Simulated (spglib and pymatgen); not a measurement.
Sc6N2O5: one structure

An unreduced description of a crystal follows.

```cif
data_N2O5Sc6
_chemical_formula_sum 'N2 O5 Sc6'
_space_group_name_H-M_alt 'P 1'
_space_group_IT_number 1
_cell_length_a 8.26327
_cell_length_b 5.44779
_cell_length_c 12.99654
_cell_angle_alpha 39.237
_cell_angle_beta 92.344
_cell_angle_gamma 56.994
loop_
_space_group_symop_operation_xyz
  'x, y, z'
loop_
_atom_site_label
_atom_site_type_symbol
_atom_site_fract_x
_atom_site_fract_y
_atom_site_fract_z
_atom_site_occupancy
N1 N 0.28678 0.02413 0.50389 1
N2 N 0.15082 0.16009 0.21919 1
O1 O 0.84653 0.46438 0.63470 1
O2 O 0.71880 0.59211 0.36154 1
O3 O 0.43800 0.87291 0.78401 1
O4 O 0.99960 0.31131 0.93907 1
O5 O 0.59107 0.71984 0.08838 1
Sc1 Sc 0.06520 0.24571 0.56975 1
Sc2 Sc 0.65086 0.66005 0.71591 1
Sc3 Sc 0.50008 0.81083 0.42616 1
Sc4 Sc 0.93752 0.37339 0.29692 1
Sc5 Sc 0.37240 0.93851 0.15333 1
Sc6 Sc 0.78674 0.52417 0.00717 1
```

Problem. Reduce this cell to its standard setting and name the space group.

Solution. Monoclinic, point group 2/m, Pearson symbol mS26; the primitive cell holds 13 atoms. Sites, in one of the equivalent choices of origin:

Space group C2/m (No. 12); a = 9.9682 Å, b = 4.3987 Å, c = 6.9941 Å, α = 90.00°, β = 98.51°, γ = 90.00°

```json
[
 {"atom": "Sc", "site": "4i", "symmetry": "m", "x": "0.4354", "y": "0.0000", "z": "0.2833"},
 {"atom": "Sc", "site": "4i", "symmetry": "m", "x": "0.2082", "y": "0.5000", "z": "0.1382"},
 {"atom": "Sc", "site": "4i", "symmetry": "m", "x": "0.1456", "y": "0.0000", "z": "0.4223"},
 {"atom": "N", "site": "4i", "symmetry": "m", "x": "0.3577", "y": "0.0000", "z": "0.5744"},
 {"atom": "O", "site": "4i", "symmetry": "m", "x": "0.0775", "y": "0.0000", "z": "0.7033"},
 {"atom": "O", "site": "2b", "symmetry": "2/m", "x": "0.0000", "y": "0.5000", "z": "0.0000"},
 {"atom": "O", "site": "4i", "symmetry": "m", "x": "0.2268", "y": "0.0000", "z": "0.1454"}
]
```

The structure is the DFT-relaxed one (GGA, GGA+U or r2SCAN) of Materials Project entry mp-755813. Worked out with spglib and pymatgen to 0.01 Å.
